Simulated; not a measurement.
# Unnamed-code run on a sheet of RbH (2 atoms in the cell): self-consistent single point

Method of the run: PBE, harder PAW files (source: dft) (plane waves; the unnamed code).

Input:

Input for the unnamed code:
```yaml
# RbH
crystal:
  lattice:
    - [4.39874400, 0.00000000, 0.00000000]
    - [-2.19937200, 3.80942400, 0.00000000]
    - [0.00000000, 0.00000000, 14.00000000]
  atoms:
    - { symbol: Rb, position_ang: [2.19937420, 1.26980673, 7.00000000] }
    - { symbol: H, position_ang: [-0.00000220, 2.53961727, 7.00000000] }
basis:
  ecutwfc: 800.0 eV
kpoints:
  mp_grid: { grid: [6, 6, 1] }
hamiltonian:
  xc: pbe
  pseudopotentials: { kind: paw, source: dft }
scf:
  occupations: { method: cold, width: 0.2 eV }
output:
  forces: true
  eigenvalues: true
  stress: true
```

Output, abridged:

```
WARN the atoms were moved onto the symmetric positions of the space group found under crystal.symmetry.tolerance 1.0e-5 (fractional …
WARN dft: RAYON_NUM_THREADS=1 ignored (pool sized by the plan → 1); use --threads N
Pseudopotentials: kind: paw
Pseudopotential: Rb, paw, valence charge 9
Pseudopotential: H, paw, valence charge 1
Crystal: 2 atoms, lattice volume = 234.594 Å³
Basis set: ecut = 800 eV, 12011 PW (Γ), exchange–correlation on 90×90×270 points (8 copies of the dense FFT grid, shifted against one another)
Bands: 9, of which v1, the nominal top of the filled ones, is band 5 counted from 1 (4 counted from 0)
Symmetry: 12 space group operations
Space group: P-6m2 (ITA 187), of the structure as read, at distance tolerance 6.2e-5 Å
k-points: 7 of 36 (time reversal used)
Initial density: superposition of atomic densities (neutral atoms: chi_scale 0, normalization atom)
Initial wavefunctions: pseudopotential atomic-orbital guess
Eigensolver: davidson
Functional: x = pbe(κ = 0.804, μ = 0.2195149727645171), c = pbe(β = 0.06672455060314922)
SCF iter   1: F=—  HF=-3291.227688 eV  |F-HF|=—  |Δ(HF+E_count)|=         —  Δρ=2.96e-2  dr2=3.49e0  ethr=3.10e-3  ⟨swp⟩=11.6  Hψ=729  notcnv=0
all-band conjugate gradients solve this SCF's bands
preconditioner: auto → none
SCF iter   2: F=—  HF=-3289.839777 eV  |F-HF|=—  |Δ(HF+E_count)|=    1.39e0  S|Δr|=    0.00e0  Δρ=4.35e-3  dr2=1.54e-1  ethr=3.10e-3  ⟨swp⟩=4.9  Hψ=228  notcnv=0
SCF iter   3: F=—  HF=-3289.817295 eV  |F-HF|=—  |Δ(HF+E_count)|=   2.25e-2  S|Δr|=    0.00e0  Δρ=2.69e-3  dr2=1.16e-2  ethr=1.54e-3  ⟨swp⟩=2.6  Hψ=149  notcnv=0
SCF iter   4: F=—  HF=-3289.821259 eV  |F-HF|=—  |Δ(HF+E_count)|=   3.96e-3  S|Δr|=    0.00e0  Δρ=3.64e-4  dr2=6.09e-4  ethr=1.16e-4  ⟨swp⟩=2.7  Hψ=141  notcnv=0
SCF iter   5: F=—  HF=-3289.821209 eV  |F-HF|=—  |Δ(HF+E_count)|=   4.97e-5  S|Δr|=    0.00e0  Δρ=6.09e-5  dr2=1.37e-5  ethr=6.09e-6  ⟨swp⟩=2.7  Hψ=97  notcnv=0
SCF iter   6: F=—  HF=-3289.821223 eV  |F-HF|=—  |Δ(HF+E_count)|=   1.40e-5  S|Δr|=    0.00e0  Δρ=1.71e-5  dr2=1.35e-6  ethr=1.37e-7  ⟨swp⟩=2.9  Hψ=107  notcnv=0
SCF iter   7: F=-3289.821222 eV  HF=-3289.821223 eV  |F-HF|=2.40e-8  |Δ(HF+E_count)|=   3.91e-7  S|Δr|=    0.00e0  Δρ=3.12e-6  dr2=4.05e-8  ethr=1.00e-9  ⟨swp⟩=12.1  Hψ=825  notcnv=0
SCF 1 converged in 7 iterations: F = -3289.821222 eV  dr2 = 4.05e-8
SCF converged after 7 iterations
Stability not checked (fill_not_monotonic)
Free energy (F): -3289.821222 eV
Harris-Foulkes:  -3289.821223 eV  (|F-HF|=2.40e-8)
Internal energy: -3289.821222 eV  (E = F + TS)
E sigma→0 (E₀):  -3289.821222 eV
Fermi energy:    -0.541282 eV
Step filling:    the computed levels leave a gap of 2.6684 eV = 13.3 smearing widths
--- Per-component energies (eV) ---
  E_band       = -135.264989
  E_kinetic    = 175.620881
  E_local      = -1150.804116  (includes V_loc(G=0)·N_el)
  E_nonlocal   = -163.332454
  E_hartree    = 596.009832
  E_xc         = -107.707663
  E_vxc        = -128.317017  (∫ρ·V_xc dr)
  E_paw        = -2658.585555  (= ΣΔE_a)
  E_vpaw       = -60.457428  (= ΣTr[D̂ρ^β])
  E_aug_tail   = -0.000029  (compensation charges beyond the density's cutoff)
  E_ewald      = 18.977883
  E_smearing   = 0.000000  (= −TS)
  E_closure    = -0.000000  (closes the sum)
  Σ components = -3289.821222   (vs F -3289.821222, Δ=0.00e0)
--- Forces (eV/Å), atoms counted from 1 ---
  atom   1  Rb     0.00000000     0.00000000     0.00000000
  atom   2  H      0.00000000    -0.00000000     0.00000000
  max |Σ_I F_I| component: 2.91e-16 eV/Å
--- Stress (GPa, compression-positive) ---
        0.954124       0.000000       0.000000
       -0.000000       0.954124       0.000000
        0.000000       0.000000      -0.000178
  P = ⅓ Tr σ = 0.6360 GPa (6.360 kbar)
  The stress holds the Pulay correction. Without it, at fixed plane waves, as pw.x and ABINIT print it: P = 0.6357 GPa
--- Band table (eV; the first three rows and the last of 7) ---
  k-point 0: bands = ["-28.1851", "-12.4993", "-12.1128", "-12.1128", "-3.3063", "0.6486", "0.6835", "1.9584", "3.2012"]
  k-point 1: bands = ["-28.1803", "-12.4885", "-12.2062", "-12.1300", "-3.0150", "0.8602", "0.9012", "2.1220", "3.3388"]
  k-point 2: bands = ["-28.1705", "-12.4667", "-12.3828", "-12.1640", "-2.4480", "1.3682", "1.5012", "2.5412", "3.4198"]
  k-point 6: bands = ["-28.1632", "-12.4503", "-12.3951", "-12.3102", "-2.0198", "2.5465", "2.6882", "2.8895", "3.0235"]
```

The run converged in 7 iterations.

The starting cell was generated: these elements placed on a structure prototype, without a prior relaxation; it need not be a known phase or ordering of this composition. Its lattice was rescaled in the plane by a random factor within 2.5 % of one.
